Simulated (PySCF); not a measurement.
H$_{2}$I$_{2}$Si, charge +1, doublet, at the geometry of the source list (a state made from the parent by changing its charge; the spin is typed, not shown lowest) (all electrons, no relativity); PBE/STO-3G run with PySCF.

Here is a job for PySCF.
```python
from pyscf import gto, scf, dft

mol = gto.Mole()
mol.atom = '''
    Si   -0.003900   -0.265800    0.005500
    I     2.015500    1.134100    0.005100
    I    -1.981100    1.192000   -0.053400
    H    -0.032900   -1.004300    1.251400
    H     0.002400   -1.056000   -1.208600
'''
mol.basis = 'sto-3g'
mol.charge = 1
mol.spin = 1
mol.verbose = 4
mol.build()

mf = dft.UKS(mol)
mf.xc = 'pbe'
mf.kernel()
```

Problem. What does PySCF print? Leave out banner, timings and long lists.

Solution. 
```
PySCF version 2.14.0

[INPUT] verbose = 4
[INPUT] num. atoms = 5
[INPUT] num. electrons = 121
[INPUT] charge = 1
[INPUT] spin (= nelec alpha-beta = 2S) = 1
[INPUT] symmetry False subgroup None
[INPUT] Mole.unit = angstrom
[INPUT] Symbol           X                Y                Z      unit          X                Y                Z       unit  Magmom
[INPUT]  1 Si    -0.003900000000  -0.265800000000   0.005500000000 AA   -0.007369931886  -0.502289203909   0.010393493685 Bohr   0.0
[INPUT]  2 I      2.015500000000   1.134100000000   0.005100000000 AA    3.808743004061   2.143138397869   0.009637603235 Bohr   0.0
[INPUT]  3 I     -1.981100000000   1.192000000000  -0.053400000000 AA   -3.743736425376   2.252553540482  -0.100911375052 Bohr   0.0
[INPUT]  4 H     -0.032900000000  -1.004300000000   1.251400000000 AA   -0.062171989498  -1.897851946901   2.364803272281 Bohr   0.0
[INPUT]  5 H      0.002400000000  -1.056000000000  -1.208600000000 AA    0.004535342699  -1.995550787541  -2.283922994149 Bohr   0.0

nuclear repulsion = 736.804739819377
number of shells = 29
number of NR pGTOs = 195
number of NR cGTOs = 65
basis = sto-3g
ecp = {}

******** <class 'pyscf.dft.uks.UKS'> ********
method = UKS
initial guess = minao
damping factor = 0
level_shift factor = 0
DIIS = <class 'pyscf.scf.diis.CDIIS'>
diis_start_cycle = 1
diis_space = 8
diis_damp = 0
SCF conv_tol = 1e-09
SCF conv_tol_grad = None
SCF max_cycles = 50
direct_scf = True
direct_scf_tol = 1e-13
number electrons alpha = 61  beta = 60
XC library pyscf.dft.libxc version 7.1.2
    S. Lehtola, C. Steigemann, M. J. T. Oliveira, and M. A. L. Marques,  SoftwareX 7, 1–5 (2018)
XC functionals = pbe
    J. P. Perdew, K. Burke, and M. Ernzerhof,  Phys. Rev. Lett. 77, 3865 (1996)
    J. P. Perdew, K. Burke, and M. Ernzerhof,  Phys. Rev. Lett. 78, 1396 (1997)
    J. P. Perdew, K. Burke, and M. Ernzerhof,  Phys. Rev. Lett. 77, 3865 (1996)
    J. P. Perdew, K. Burke, and M. Ernzerhof,  Phys. Rev. Lett. 78, 1396 (1997)
radial grids:
    Treutler-Ahlrichs [JCP 102, 346 (1995); DOI:10.1063/1.469408] (M4) radial grids

becke partition: Becke, JCP 88, 2547 (1988); DOI:10.1063/1.454033
pruning grids: <function nwchem_prune>
grids dens level: 3
symmetrized grids: False
atomic radii adjust function: <function treutler_atomic_radii_adjust>
small_rho_cutoff = 0
Set gradient conv threshold to 3.16228e-05
tot grids = 82712
init E= -13948.6097019043

cycle= 1 E= -13990.9549179967  delta_E= -42.3  |g|= 0.479  |ddm|=  1.8

cycle= 2 E= -13989.0282653454  delta_E= 1.93  |g|= 1.58  |ddm|= 4.63
cycle= 3 E= -13991.2759691793  delta_E= -2.25  |g|= 0.315  |ddm|= 3.37
cycle= 4 E= -13991.382826687  delta_E= -0.107  |g|= 0.0745  |ddm|= 0.654
cycle= 5 E= -13991.3703439148  delta_E= 0.0125  |g|= 0.0866  |ddm|= 1.76
cycle= 6 E= -13991.3262022391  delta_E= 0.0441  |g|= 0.129  |ddm|= 1.48

cycle= 7 E= -13991.3480202085  delta_E= -0.0218  |g|= 0.108  |ddm|= 1.64
cycle= 8 E= -13991.389800447  delta_E= -0.0418  |g|= 0.0221  |ddm|= 1.75
cycle= 9 E= -13991.388447125  delta_E= 0.00135  |g|= 0.0246  |ddm|= 1.75
cycle= 10 E= -13991.3897517164  delta_E= -0.0013  |g|= 0.0197  |ddm|= 1.75

cycle= 11 E= -13991.3902707485  delta_E= -0.000519  |g|= 0.0126  |ddm|= 0.0481
cycle= 12 E= -13991.3889837548  delta_E= 0.00129  |g|= 0.0197  |ddm|= 1.75

cycle= 13 E= -13991.3886393859  delta_E= 0.000344  |g|= 0.0227  |ddm|= 0.0374

cycle= 14 E= -13991.3888601343  delta_E= -0.000221  |g|= 0.0204  |ddm|= 0.0207

cycle= 15 E= -13991.3882781194  delta_E= 0.000582  |g|= 0.0263  |ddm|= 0.365
cycle= 16 E= -13991.3900590236  delta_E= -0.00178  |g|= 0.0174  |ddm|= 1.71
cycle= 17 E= -13991.3901680199  delta_E= -0.000109  |g|= 0.0155  |ddm|= 0.0126
cycle= 18 E= -13991.390346072  delta_E= -0.000178  |g|= 0.0117  |ddm|= 0.0476
cycle= 19 E= -13991.3892065492  delta_E= 0.00114  |g|= 0.0177  |ddm|= 1.75
cycle= 20 E= -13991.3889848315  delta_E= 0.000222  |g|= 0.021  |ddm|= 0.0192
cycle= 21 E= -13991.388406091  delta_E= 0.000579  |g|= 0.0281  |ddm|= 0.0293

cycle= 22 E= -13991.387726454  delta_E= 0.00068  |g|= 0.0346  |ddm|= 0.0268

cycle= 23 E= -13991.3881181888  delta_E= -0.000392  |g|= 0.031  |ddm|= 0.0136
cycle= 24 E= -13991.3886412537  delta_E= -0.000523  |g|= 0.0254  |ddm|= 0.0232
cycle= 25 E= -13991.3901208011  delta_E= -0.00148  |g|= 0.0164  |ddm|= 1.75
cycle= 26 E= -13991.389963999  delta_E= 0.000157  |g|= 0.0189  |ddm|= 0.0227
cycle= 27 E= -13991.3899340352  delta_E= 3e-05  |g|= 0.0194  |ddm|= 0.00524
cycle= 28 E= -13991.3897869684  delta_E= 0.000147  |g|= 0.0215  |ddm|= 0.0132
cycle= 29 E= -13991.3893391573  delta_E= 0.000448  |g|= 0.0153  |ddm|= 1.75

cycle= 30 E= -13991.3893923074  delta_E= -5.32e-05  |g|= 0.0144  |ddm|= 0.072
cycle= 31 E= -13991.3900093148  delta_E= -0.000617  |g|= 0.0182  |ddm|= 1.75
cycle= 32 E= -13991.3890006768  delta_E= 0.00101  |g|= 0.0209  |ddm|= 1.75
cycle= 33 E= -13991.3889982494  delta_E= 2.43e-06  |g|= 0.0209  |ddm|= 0.00253
cycle= 34 E= -13991.3899535909  delta_E= -0.000955  |g|= 0.0191  |ddm|= 1.75
cycle= 35 E= -13991.3899344258  delta_E= 1.92e-05  |g|= 0.0194  |ddm|= 0.00757
cycle= 36 E= -13991.3903091196  delta_E= -0.000375  |g|= 0.0126  |ddm|= 0.0298
cycle= 37 E= -13991.3891736851  delta_E= 0.00114  |g|= 0.0183  |ddm|= 1.75

cycle= 38 E= -13991.3905024508  delta_E= -0.00133  |g|= 0.00763  |ddm|= 1.69
cycle= 39 E= -13991.3889946078  delta_E= 0.00151  |g|= 0.021  |ddm|=  1.7
cycle= 40 E= -13991.3891352643  delta_E= -0.000141  |g|= 0.0189  |ddm|= 0.0107
cycle= 41 E= -13991.3885264689  delta_E= 0.000609  |g|= 0.0268  |ddm|= 0.0326
cycle= 42 E= -13991.3886021268  delta_E= -7.57e-05  |g|= 0.0259  |ddm|= 0.012
cycle= 43 E= -13991.390203289  delta_E= -0.0016  |g|= 0.0148  |ddm|= 1.75
cycle= 44 E= -13991.3900224458  delta_E= 0.000181  |g|= 0.018  |ddm|= 0.0185
cycle= 45 E= -13991.3900281617  delta_E= -5.72e-06  |g|= 0.0179  |ddm|= 0.00478

cycle= 46 E= -13991.3880482278  delta_E= 0.00198  |g|= 0.0317  |ddm|= 1.75
cycle= 47 E= -13991.3894158143  delta_E= -0.00137  |g|= 0.0143  |ddm|= 0.252

cycle= 48 E= -13991.3894080779  delta_E= 7.74e-06  |g|= 0.014  |ddm|= 0.251
cycle= 49 E= -13991.3898119509  delta_E= -0.000404  |g|= 0.0211  |ddm|= 1.75

cycle= 50 E= -13991.3896497802  delta_E= 0.000162  |g|= 0.0117  |ddm|= 1.69
SCF not converged.
SCF energy = -13991.3896497802 after 50 cycles  <S^2> = 0.75060553  2S+1 = 2.0006054
```

The run did not converge; its last values are not results.
